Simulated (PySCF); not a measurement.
Gas-phase reaction: 3 GaNH₂ + GaH₃.NH₃ ⇌ 4 N + 2 Ga₂H₆

Method: PySCF energies plus ideal-gas RRHO corrections (1 bar). † marks an energy on the PBE0/def2-TZVP geometry and frequencies; other levels use their own. MP2 and CCSD(T) freeze the core. 6-31G* has spherical d functions here. Open shells (unrestricted): N (multiplicity 4); the rest are closed-shell singlets. B3LYP is the form with VWN-RPA correlation. Ga: all electrons, no relativistic terms. Adducts (GaH₃.NH₃) have no counterpoise correction, and HF, PBE, BLYP, B3LYP and PBE0 lack dispersion. GaNH₂, GaH₃.NH₃, Ga₂H₆: computed as isolated molecules; such fragments, hydroxides, amides, oligomers or adducts are transient or little studied in the gas. MP2 isn't extrapolated to the basis-set limit; its ΔH°(298 K) is 1749.9 kJ in def2-SVP and 1889.3 kJ in def2-TZVPP. CCSD(T) isn't extrapolated to the basis-set limit; its ΔH°(298 K) is 1672.4 kJ in def2-SVP and 1779.7 kJ in def2-TZVPP. The harmonic model lacks anharmonicity and excited electronic states, which grow with temperature; levels with a mode under 35 cm⁻¹ are left out. Soft modes under 120 cm⁻¹ make the harmonic entropy rough for GaH₃.NH₃.

ΔH° and ΔS° at 298 K: B3LYP/6-31G* 1936 kJ, 170 J/K; B3LYP/def2-TZVP† 1996 kJ, 169 J/K; CCSD(T)/def2-TZVPP† 1780 kJ, 169 J/K; MP2/def2-SVP† 1750 kJ, 169 J/K.

With the heat capacities included, give log10 K (1 bar) at 600, 1200, 1600, 1800, 2000 K from B3LYP/6-31G*, B3LYP/def2-TZVP†, CCSD(T)/def2-TZVPP†, MP2/def2-SVP†.


```csv
T (K),B3LYP/6-31G*,B3LYP/def2-TZVP†,CCSD(T)/def2-TZVPP†,MP2/def2-SVP†
600,-159.3,-164.6,-145.8,-143.2
1200,-73.9,-76.7,-67.3,-66.0
1600,-52.3,-54.5,-47.4,-46.4
1800,-45.0,-47.0,-40.7,-39.8
2000,-39.2,-41.0,-35.3,-34.6
```
